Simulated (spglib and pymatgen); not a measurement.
**KIn$_{9}$Ni$_{2}$ structure problem**

```yaml
crystal:
  lattice:
    - [8.84173, 0.00000, 0.00000]
    - [-4.42087, 7.65716, 0.00000]
    - [0.00000, 0.00000, 4.36532]
  atoms:
    - { symbol: K, position: [0.00000, 0.00000, 0.00000] }
    - { symbol: In, position: [0.58374, 0.79187, 0.50000] }
    - { symbol: In, position: [0.41626, 0.20813, 0.50000] }
    - { symbol: In, position: [0.79187, 0.58374, 0.50000] }
    - { symbol: In, position: [0.20813, 0.41626, 0.50000] }
    - { symbol: In, position: [0.20813, 0.79187, 0.50000] }
    - { symbol: In, position: [0.79187, 0.20813, 0.50000] }
    - { symbol: In, position: [0.50000, 0.00000, 0.00000] }
    - { symbol: In, position: [0.50000, 0.50000, 0.00000] }
    - { symbol: In, position: [0.00000, 0.50000, 0.00000] }
    - { symbol: Ni, position: [0.66667, 0.33333, 0.00000] }
    - { symbol: Ni, position: [0.33333, 0.66667, 0.00000] }
```

Task: What is the symmetry of this crystal? Give space group, standard cell and sites.

Result: Hexagonal, point group 6/mmm, Pearson symbol hP12; the primitive cell holds 12 atoms. Sites, in one of the equivalent choices of origin:

Space group P6/mmm (No. 191); a = b = 8.8417 Å, c = 4.3653 Å, α = β = 90.00°, γ = 120.00°

```
atom  site  symmetry       x       y       z
----  ----  --------  ------  ------  ------
K       1a     6/mmm  0.0000  0.0000  0.0000
In      6m       mm2  0.2081  0.4163  0.5000
In      3f       mmm  0.0000  0.5000  0.0000
Ni      2c      -6m2  0.3333  0.6667  0.0000
```

Coordinates from mp-569886 of the Materials Project (computed, not measured). Worked out with spglib and pymatgen to 0.01 Å.
